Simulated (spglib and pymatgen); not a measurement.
## CoSbS structure problem

```cif
data_Co8S8Sb8
_chemical_formula_sum 'Co8 Sb8 S8'
_space_group_name_H-M_alt 'P 1'
_space_group_IT_number 1
_cell_length_a 5.82274
_cell_length_b 5.94472
_cell_length_c 11.62632
_cell_angle_alpha 90.000
_cell_angle_beta 90.000
_cell_angle_gamma 90.000
loop_
_space_group_symop_operation_xyz
  'x, y, z'
loop_
_atom_site_label
_atom_site_type_symbol
_atom_site_fract_x
_atom_site_fract_y
_atom_site_fract_z
_atom_site_occupancy
Co1 Co 0.01369 0.16651 0.38453 1
Co2 Co 0.98631 0.83349 0.61547 1
Co3 Co 0.48631 0.83349 0.88453 1
Co4 Co 0.51369 0.16651 0.11547 1
Co5 Co 0.51369 0.33349 0.61547 1
Co6 Co 0.48631 0.66651 0.38453 1
Co7 Co 0.98631 0.66651 0.11547 1
Co8 Co 0.01369 0.33349 0.88453 1
Sb1 Sb 0.11927 0.05050 0.17994 1
Sb2 Sb 0.88073 0.94950 0.82006 1
Sb3 Sb 0.38073 0.94950 0.67994 1
Sb4 Sb 0.61927 0.05050 0.32006 1
Sb5 Sb 0.61927 0.44950 0.82006 1
Sb6 Sb 0.38073 0.55050 0.17994 1
Sb7 Sb 0.88073 0.55050 0.32006 1
Sb8 Sb 0.11927 0.44950 0.67994 1
S1 S 0.63261 0.68741 0.56532 1
S2 S 0.36739 0.31259 0.43468 1
S3 S 0.86739 0.31259 0.06532 1
S4 S 0.13261 0.68741 0.93468 1
S5 S 0.13261 0.81259 0.43468 1
S6 S 0.86739 0.18741 0.56532 1
S7 S 0.36739 0.18741 0.93468 1
S8 S 0.63261 0.81259 0.06532 1
```

### Question
Determine the space group and list the independent atoms.

### Answer
Orthorhombic, point group mmm, Pearson symbol oP24; the primitive cell holds 24 atoms. Sites, in one of the equivalent choices of origin:

Space group Pbca (No. 61); a = 5.823 Å, b = 5.945 Å, c = 11.626 Å, α = β = γ = 90.00°

```
atom  site  symmetry       x       y       z
----  ----  --------  ------  ------  ------
Co      8c         1  0.0137  0.1665  0.3845
Sb      8c         1  0.1193  0.0505  0.1799
S       8c         1  0.3674  0.3126  0.4347
```

Coordinates from mp-5881 of the Materials Project (computed, not measured). By spglib and pymatgen, symprec 0.01 Å.
